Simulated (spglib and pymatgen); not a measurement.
Space group R-3m, hexagonal axes (No. 166); a = 3.4945 Å, b = 3.4945 Å, c = 17.5130 Å, α = 90.00°, β = 90.00°, γ = 120.00°

```csv
atom,site,symmetry,x,y,z
Lu,6c,3m,0.0000,0.0000,0.2408
C,3b,-3m,0.0000,0.0000,0.5000
```

Problem. How many optical modes are there at Γ, of which symmetry, and which show in IR and Raman spectra?

Solution. Point group -3m, 3 atoms in the primitive cell, 9 modes. Γ = A1g + Eg + 2A2u + 2Eu. Acoustic: A2u + Eu. IR active: A2u + Eu. Raman active: A1g + Eg. Silent: none. (Labels as in phonopy's character tables, standard setting.)

Problem. State what symmetry allows for the dielectric, piezoelectric and elastic tensors.

Solution. Point group: -3m
Centre of inversion: yes
Chiral (Sohncke) group: no
Spontaneous polarisation: forbidden
Dielectric tensor: 2 independent; non-zero ε11, ε22, ε33
Piezoelectric tensor: all zero
Elastic tensor: 6 independent; non-zero C11, C12, C13, C14, C22, C23, C24, C33, C44, C55, C56, C66

(Cartesian frame: a along x, b in the xy plane; Voigt indices.)

The structure is the DFT-relaxed one (GGA, GGA+U or r2SCAN) of Materials Project entry mp-1222310. By spglib and pymatgen, symprec 0.01 Å.
